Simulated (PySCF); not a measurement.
Gas-phase reaction: 2 SnCl2 + 3 NH2 → 2 SnH3Cl + 3 N + 2 Cl

Method: PySCF energies plus ideal-gas RRHO corrections (1 bar). † marks an energy on the PBE0/def2-TZVP geometry and frequencies. MP2 and CCSD(T) freeze the core. Open shells (unrestricted): NH2 (multiplicity 2), N (multiplicity 4), Cl (multiplicity 2); the rest are closed-shell singlets. Spin-orbit splitting is ignored; it lowers the true energy and changes the entropy of Cl. Sn: scalar-relativistic def2 core potential, no spin-orbit coupling. SnH3Cl: computed as isolated molecules; such fragments, hydroxides, amides, oligomers or adducts are transient or little studied in the gas. MP2 isn't extrapolated to the basis-set limit. CCSD(T) isn't extrapolated to the basis-set limit.

PBE/def2-TZVP† gives ΔH°(298 K) = 1656 kJ.

Problem. What do M06-2X/def2-TZVP†, MP2/def2-TZVPP†, CCSD(T)/def2-TZVPP† give?

Solution. M06-2X/def2-TZVP†: 1500 kJ; MP2/def2-TZVPP†: 1470 kJ; CCSD(T)/def2-TZVPP†: 1379 kJ. For scale, ΔH°(298 K) is 1656 kJ at this level, 1502 kJ at ωB97M-V/def2-TZVP†, and runs from 792 to 2488 kJ over the 18 levels computed.
